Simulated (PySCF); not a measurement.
Gas-phase reaction: WO₃ + F₂O = WO₂F₂ + 2 O

Computed with PySCF and rigid-rotor harmonic-oscillator thermochemistry at 1 bar. † marks an energy on the PBE0/def2-TZVP geometry and frequencies. MP2 freezes the core. Open shells (unrestricted): O (multiplicity 3, electronic degeneracy 9); the rest are closed-shell singlets. Spin-orbit splitting is ignored; it lowers the true energy and changes the entropy of O. B3LYP is the form with VWN-RPA correlation. W: scalar-relativistic def2 core potential, no spin-orbit coupling. WO₂F₂: computed as isolated molecules; such fragments, hydroxides, amides, oligomers or adducts are transient or little studied in the gas. MP2 isn't extrapolated to the basis-set limit; its ΔH°(298 K) is -236.4 kJ in def2-SVP and -184.8 kJ in def2-TZVPP. The harmonic model lacks anharmonicity and excited electronic states, which grow with temperature; levels with a mode under 35 cm⁻¹ are left out.

ΔH° and ΔS° at 298 K: B3LYP/def2-TZVP† -200 kJ, 110 J/K; HF/def2-TZVP† -762 kJ, 110 J/K; M06-2X/def2-TZVP† -229 kJ, 110 J/K; MP2/def2-SVP† -236 kJ, 110 J/K.

**Question.** With the heat capacities included, give log10 K (1 bar) at 600, 1000, 1200, 1600, 2500 K from B3LYP/def2-TZVP†, HF/def2-TZVP†, M06-2X/def2-TZVP†, MP2/def2-SVP†.

**Answer.** 
```
T (K)  B3LYP/def2-TZVP†  HF/def2-TZVP†  M06-2X/def2-TZVP†  MP2/def2-SVP†
-----  ----------------  -------------  -----------------  -------------
600                23.3           72.3               25.8           26.5
1000               16.6           46.0               18.1           18.5
1200               15.0           39.4               16.2           16.6
1600               12.9           31.3               13.9           14.1
2500               10.8           22.6               11.4           11.6
```
